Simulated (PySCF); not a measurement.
Gas-phase reaction: 4 SiHCl2 + C + 3 CH4 → 4 CH3SiHCl2

Method: PySCF energies (xtb for GFN2) plus ideal-gas RRHO corrections (1 bar). † marks an energy on the PBE0/def2-TZVP geometry and frequencies; other levels use their own. CCSD(T) freezes the core. 6-31G* has spherical d functions here. Open shells (unrestricted): SiHCl2 (multiplicity 2), C (multiplicity 3); the rest are closed-shell singlets. GFN2 has no spin-polarisation term. Spin-orbit splitting is ignored; it lowers the true energy and changes the entropy of C. SiHCl2: computed as isolated molecules; such fragments, hydroxides, amides, oligomers or adducts are transient or little studied in the gas. CCSD(T) isn't extrapolated to the basis-set limit.

```json
[
 {"level": "BLYP/def2-TZVP†", "ΔH°(298 K), kJ": "(withheld)"},
 {"level": "CCSD(T)/def2-SVP†", "ΔH°(298 K), kJ": "-1389"},
 {"level": "CCSD(T)/def2-TZVPP†", "ΔH°(298 K), kJ": "(withheld)"},
 {"level": "GFN2-xTB", "ΔH°(298 K), kJ": "-1520"},
 {"level": "HF/6-31G*", "ΔH°(298 K), kJ": "-1094"},
 {"level": "M06-2X/def2-TZVP†", "ΔH°(298 K), kJ": "-1435"},
 {"level": "PBE/def2-SVP", "ΔH°(298 K), kJ": "(withheld)"},
 {"level": "PBE/def2-TZVP†", "ΔH°(298 K), kJ": "-1405"},
 {"level": "PBE0/def2-QZVP†", "ΔH°(298 K), kJ": "-1425"},
 {"level": "PBE0/def2-SVP†", "ΔH°(298 K), kJ": "-1450"},
 {"level": "ωB97M-V/def2-TZVP†", "ΔH°(298 K), kJ": "(withheld)"}
]
```

Task: Fill in the missing entries.

Result: 
- BLYP/def2-TZVP†, ΔH°(298 K), kJ: -1304
- CCSD(T)/def2-TZVPP†, ΔH°(298 K), kJ: -1433
- PBE/def2-SVP, ΔH°(298 K), kJ: -1430
- ωB97M-V/def2-TZVP†, ΔH°(298 K), kJ: -1488
